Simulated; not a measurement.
Unnamed-code run on Mo3Si (Pmm2, 8 atoms in the cell): self-consistent single point.

Level of theory: PBE (plane waves, PAW; the unnamed code).

The change in words: lattice scaled by 0.98; kpoints.mp_grid.grid: 5 5 5 → 20 20 20. Reference geometry:
```yaml
crystal:
  lattice:
    - [4.86555, 0.00000, 0.00000]
    - [0.00000, 4.86555, 0.00000]
    - [0.00000, 0.00000, 4.86555]
  atoms:
    - { symbol: Si, position: [0.50000, 0.50000, 0.51028] }
    - { symbol: Si, position: [0.00000, 0.00000, 0.00000] }
    - { symbol: Mo, position: [0.25000, 0.00000, 0.50000] }
    - { symbol: Mo, position: [0.50000, 0.25000, 0.00000] }
    - { symbol: Mo, position: [0.50000, 0.75000, 0.00000] }
    - { symbol: Mo, position: [0.75000, 0.00000, 0.50000] }
    - { symbol: Mo, position: [0.00000, 0.50000, 0.75000] }
    - { symbol: Mo, position: [0.00000, 0.50000, 0.25000] }
```

Reference input (self-consistent single point, DFT, PBE, plane waves, default PAW files): basis.ecutwfc = 420 eV; kpoints.mp_grid.grid = 5 5 5; hamiltonian.xc = pbe; hamiltonian.pseudopotentials = {kind: paw} (the program's default PAW files); scf.occupations.method = fermi_dirac; scf.occupations.width = 0.1 eV. This run's input differs from it in these lines:

Input for the unnamed code:
```diff
@@ -3,14 +3,14 @@
   lattice:
-    - [4.865550, 0.000000, 0.000000]
-    - [0.000000, 4.865550, 0.000000]
-    - [0.000000, 0.000000, 4.865550]
+    - [4.768239, 0.000000, 0.000000]
+    - [0.000000, 4.768239, 0.000000]
+    - [0.000000, 0.000000, 4.768239]
   atoms:
-    - { symbol: Si, position_ang: [2.432775, 2.432775, 2.482773] }
+    - { symbol: Si, position_ang: [2.384120, 2.384120, 2.433118] }
     - { symbol: Si, position_ang: [0.000000, 0.000000, 0.000000] }
-    - { symbol: Mo, position_ang: [1.216387, 0.000000, 2.432775] }
-    - { symbol: Mo, position_ang: [2.432775, 1.216387, 0.000000] }
-    - { symbol: Mo, position_ang: [2.432775, 3.649163, 0.000000] }
-    - { symbol: Mo, position_ang: [3.649163, 0.000000, 2.432775] }
-    - { symbol: Mo, position_ang: [0.000000, 2.432775, 3.649163] }
-    - { symbol: Mo, position_ang: [0.000000, 2.432775, 1.216387] }
+    - { symbol: Mo, position_ang: [1.192060, 0.000000, 2.384120] }
+    - { symbol: Mo, position_ang: [2.384120, 1.192060, 0.000000] }
+    - { symbol: Mo, position_ang: [2.384120, 3.576179, 0.000000] }
+    - { symbol: Mo, position_ang: [3.576179, 0.000000, 2.384120] }
+    - { symbol: Mo, position_ang: [0.000000, 2.384120, 3.576179] }
+    - { symbol: Mo, position_ang: [0.000000, 2.384120, 1.192060] }
 basis:
@@ -19,3 +19,3 @@
   mp_grid:
-    grid: [5, 5, 5]
+    grid: [20, 20, 20]
 hamiltonian:
```

The program printed (abridged):

```
SCF iter   1: F=—  HF=-31009.634601 eV  |F-HF|=—  |Δ(HF+E_count)|=         —  Δρ=3.79e-3  dr2=6.58e-3  ethr=1.77e-3  ⟨swp⟩=11.0  Hψ=350510  notcnv=0
all-band conjugate gradients don't solve this SCF's bands from here on, since memory is short
preconditioner: auto → Kerker (q_TF=auto, 2.655 Å⁻¹)
the mixing steps aren't corrected for partly filled atomic shells, since the memory limit or a GPU had no room for it …
   [... lines left out ...]
SCF iter   6: F=—  HF=-31009.639127 eV  |F-HF|=—  |Δ(HF+E_count)|=   2.33e-8  Δρ=1.44e-5  dr2=2.70e-7  ethr=2.38e-9  ⟨swp⟩=5.1  Hψ=158906  notcnv=0  defer=18
SCF iter   7: F=-31009.639127 eV  HF=-31009.639127 eV  |F-HF|=3.23e-8  |Δ(HF+E_count)|=   8.98e-9  Δρ=4.47e-6  dr2=3.80e-8  ethr=2.14e-10  ⟨swp⟩=5.1  Hψ=172162  notcnv=0  defer=15
the search or the solves at the SCF's close seem to have found levels that the self-consistency loop had missed (the run counts 9) …
SCF 1 converged in 7 iterations: F = -31009.639127 eV  dr2 = 3.80e-8
Free energy (F): -31009.639127 eV
Internal energy: -31009.526167 eV  (E = F + TS)
E sigma→0 (E₀):  -31009.582647 eV
Entropy (-TS):   -0.112959 eV (-14.120 meV/atom)
Fermi energy:    21.508183 eV
--- Forces (eV/Å), atoms counted from 1 ---
  atom   1  Si     0.00000000     0.00000000    -0.62260476
  atom   2  Si     0.00000000     0.00000000     0.03622412
  atom   3  Mo     0.00027215     0.00000000    -0.00149995
  atom   4  Mo     0.00000000    -0.01271892     0.25139960
  atom   5  Mo     0.00000000     0.01271892     0.25139960
  atom   6  Mo    -0.00027215     0.00000000    -0.00149995
  atom   7  Mo     0.00000000     0.00000000     0.04319484
  atom   8  Mo     0.00000000     0.00000000     0.04338923
--- Stress (GPa, compression-positive) ---
       25.588458       0.000000       0.000000
        0.000000      25.591969       0.000000
        0.000000       0.000000      25.691430
  P = ⅓ Tr σ = 25.6240 GPa (256.240 kbar)
  The stress holds the Pulay correction. Without it, at fixed plane waves, as pw.x and ABINIT print it: P = 25.5711 GPa
```

The run converged in 7 iterations. Against the reference run the free energy rises by 90.7 meV/atom, the pressure goes from 6.12 to 25.62 GPa and the largest force goes from 0.509 to 0.623 eV/Å.

The starting cell has typed, rounded lattice constants, without a prior relaxation at this level. Its lattice was rescaled by up to half a per cent. One atom was moved a little off its site on purpose. For this run, on top of that: lattice scaled by 0.98. Spin polarisation is off. With a pressure of about 26 GPa the cell is away from its equilibrium volume at this level. The unnamed code's pressure includes its estimate of the finite-basis (Pulay) stress.

Cost on one core of a shared machine: roughly 20 min.
